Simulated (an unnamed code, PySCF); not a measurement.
Spin states of F2Mo (SMILES [F][Mo][F]), each relaxed with B3LYP-D3(BJ)/def2-TZVP.
State 1 (charge 0, multiplicity 5):
```json
[
 {"atom": "Mo", "x (Å)": "0.3701", "y (Å)": "0.2377", "z (Å)": "0.1550"},
 {"atom": "F", "x (Å)": "-0.4140", "y (Å)": "1.1949", "z (Å)": "-1.2629"},
 {"atom": "F", "x (Å)": "0.0108", "y (Å)": "-1.3851", "z (Å)": "1.0376"}
]
```
State 2 (charge 0, multiplicity 1):
```xyz
3

Mo     0.26394     0.17602     0.10519
F     -0.36304     1.23381    -1.24591
F      0.06593    -1.36236     1.07040
```

Singlets are restricted, other states unrestricted; no spin–orbit coupling, no relativity up to Kr; see below for the cores. The largest T1 diagnostic is 0.027.

Correlated levels freeze the inner cores; with def2 sets outer-core shells near the valence are correlated too.

Run with the unnamed code; PySCF for the dispersion terms.  In def2 rows elements past Kr take small-core potentials, without spin–orbit coupling.

```csv
level,energy of the multiplicity-1 state less that of the multiplicity-5 state (kcal/mol)
PBE-D4/def2-TZVPP,43.88
BLYP/def2-TZVPP,34.37
r2SCAN-D3(BJ)/def2-TZVPP,55.61
PBE0/def2-TZVPP,?
BHLYP/def2-TZVPP,47.21
BHLYP-D3(BJ)/def2-TZVPP,47.21
CAM-B3LYP-D3(BJ)/def2-TZVPP,41.42
CAM-B3LYP-D4/def2-TZVPP,41.41
B2PLYP/def2-TZVPP,41.58
```

### Question
Fill in the missing entries.

### Answer

- PBE0/def2-TZVPP, energy of the multiplicity-1 state less that of the multiplicity-5 state (kcal/mol): 51.60

Doubts at one or more of the structures used: a restricted determinant that unrestricted orbitals would lower (B2PLYP/def2-TZVPP).
